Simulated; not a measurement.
Seven cases of bond dissociation energy of first-row species (electronic energies, kcal/mol); geometries: B3LYP-D3(BJ)/def2-TZVP. The cases were drawn at random from those of this class that have a high level and all functionals, leaving out states under which another spin lies or may lie. Left out are anions, K, Ca, elements past Kr, ionisation of Li, Na and Mg, pi-pi* triplets of linear molecules and other triplets made from a closed-shell parent. Runs that doubt their state, and full CI more than 15 mEh from coupled cluster, are set aside; a case stays where another high level and all functionals remain. AFQMC serves as high level only in triple zeta or larger, with a steady walk, a bar under 0.8 kcal/mol and agreement with other high levels or trials where they ran; where none ran, an unstable determinant or (outside 3d species) a high T1 diagnostic also bars it, so strongly correlated cases are thinned. No case was kept or dropped by the size of a functional's miss. High levels with a bar over 0.5 kcal/mol are left out too, and the seventh case lies inside the range of the six. Affinities count positive where energy is released, gaps as the second state minus the first. B3LYP is by the program in def2-TZVPD. High levels: P = CCSD(T)/CBS(cc-pVQZ,cc-pV5Z) + [CCSDT(Q) - CCSD(T)]/cc-pVDZ + core + X2C; Q = CCSD(T)/CBS(cc-pVTZ,cc-pVQZ) + [CCSDT(Q) - CCSD(T)]/cc-pVDZ + core + X2C. UHF or UKS for unpaired electrons; spin-orbit terms are left out. CBS(X,Y): correlation extrapolated as X^-3, Hartree-Fock from the larger set (Q,5: extrapolated as (X+1)exp(-9√X)). A bracket is a step between two methods taken in the basis named. Functionals run without relativity, which enters their misses. 'core' is core correlation in cc-pwCVTZ, 'X2C' scalar relativity in cc-pVTZ-DK, both at CCSD(T). Where a partner has so few electrons that a lower coupled-cluster level is exact, that level stands in. The restricted determinant of C4H4 (C#CC=C, singlet) is unstable towards broken spin symmetry in at least one set run. The UHF reference of C2H ([C]#C, doublet) is spin-contaminated (<S^2> up to 0.36 over the pure value in the sets run). The UHF reference of C2H3 ([CH]=C, doublet) is spin-contaminated (<S^2> up to 0.19 over the pure value in the sets run). The UHF reference of C2H3O2 ([CH2]C(=O)O, doublet) is spin-contaminated (<S^2> up to 0.06 over the pure value in the sets run). The UHF reference of CN ([C]#N, doublet) is spin-contaminated (<S^2> up to 0.37 over the pure value in the sets run).

| case | B3LYP | level | high level |
|---|---|---|---|
| C4H4 (but-1-en-3-yne, SMILES C#CC=C) → C2H (SMILES [C]#C, doublet) + C2H3 (SMILES [CH]=C, doublet) | 140.6 | Q | 142.5 |
| C2H4O2 (SMILES CC(=O)O) → C2H3O2 (SMILES [CH2]C(=O)O, doublet) + H (doublet) | 102.6 | Q | 106.2 |
| C3H9N (propan-2-amine, SMILES C(N)(C)C) → CH3 (SMILES [CH3], doublet) + C2H6N (SMILES C[CH]N, doublet) | 79.0 | Q | 89.6 |
| C3H5N (propanenitrile, SMILES CCC#N) → C2H5 (SMILES [CH2]C, doublet) + CN (SMILES N#[C], doublet) | 123.4 | Q | 125.8 |
| C3H6O (SMILES CC(=O)C) → C2H3O (SMILES [C](C)=O, doublet) + CH3 (SMILES [CH3], doublet) | 82.2 | Q | 89.6 |
| CH5N (methanamine, SMILES CN) → CH4N (SMILES C[NH], doublet) + H (doublet) | 103.7 | P | 107.8 |
| C3H8 (propane, SMILES C(C)C) → C3H7 (SMILES C[CH]C, doublet) + H (doublet) | 102.4 | Q | withheld |

**Question.** Fit a straight line from B3LYP to the high level over the first six rows by least squares, predict the seventh, and compare with the calculation.

**Answer.** Means: B3LYP 105.25, high level 110.25. Sxx = 2808.84, Sxy = 2454.85, slope 0.8740, intercept +18.26 kcal/mol; residual standard deviation 1.7 kcal/mol. Seventh row: 0.8740·(102.4) +18.26 = 107.8 kcal/mol. The calculation gave 106.4 kcal/mol: the line differs from it by +1.4, B3LYP itself by -4.0.
